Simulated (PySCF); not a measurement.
Gas-phase reaction: GeHCl3 + Cl = GeCl3 + HCl

Method: PySCF energies (xtb for GFN2) plus ideal-gas RRHO corrections (1 bar). † marks an energy on the PBE0/def2-TZVP geometry and frequencies; other levels use their own. 6-31G* has spherical d functions here. Open shells (unrestricted): Cl (multiplicity 2), GeCl3 (multiplicity 2); the rest are closed-shell singlets. GFN2 has no spin-polarisation term. Spin-orbit splitting is ignored; it lowers the true energy and changes the entropy of Cl. B3LYP is the form with VWN-RPA correlation. Ge: all electrons, no relativistic terms. GeCl3: computed as isolated molecules; such fragments, hydroxides, amides, oligomers or adducts are transient or little studied in the gas.

```json
[
 {"level": "B3LYP/def2-TZVP†", "ΔH°(298 K), kJ": "?"},
 {"level": "BLYP/def2-TZVP†", "ΔH°(298 K), kJ": "?"},
 {"level": "GFN2-xTB", "ΔH°(298 K), kJ": "-136"},
 {"level": "HF/6-31G*", "ΔH°(298 K), kJ": "-21"},
 {"level": "HF/def2-TZVP†", "ΔH°(298 K), kJ": "-38"},
 {"level": "M06-2X/def2-TZVP†", "ΔH°(298 K), kJ": "-102"},
 {"level": "PBE0/def2-TZVP", "ΔH°(298 K), kJ": "?"},
 {"level": "r2SCAN/def2-TZVP†", "ΔH°(298 K), kJ": "?"},
 {"level": "LDA/def2-TZVP†", "ΔH°(298 K), kJ": "-138"},
 {"level": "ωB97M-V/def2-TZVP†", "ΔH°(298 K), kJ": "-98"},
 {"level": "ωB97X-V/def2-TZVP†", "ΔH°(298 K), kJ": "-85"}
]
```

Problem. Complete the blanks.

Solution. 
- B3LYP/def2-TZVP†, ΔH°(298 K), kJ: -103
- BLYP/def2-TZVP†, ΔH°(298 K), kJ: -118
- PBE0/def2-TZVP, ΔH°(298 K), kJ: -103
- r2SCAN/def2-TZVP†, ΔH°(298 K), kJ: -108
